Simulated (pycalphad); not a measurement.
Computed with pycalphad from the COST 507 light-alloy database (1999), at 1 atm. The database dates from 1999; later assessments differ in places, in temperatures and in the compounds included. Diffusion is slow at the low end, where real alloys seldom reach equilibrium.

**Ta-52.7Ti (at.%): equilibrium cooling sequence**

| T (K) | phases above | phases below |
|---|---|---|
| 2490.8 | liquid | bcc + liquid |
| 2307.7 | bcc + liquid | bcc |
| 881.6 | bcc | bcc + hcp |

Changes were sought between steps of 75 K, so a narrower field can be missed.
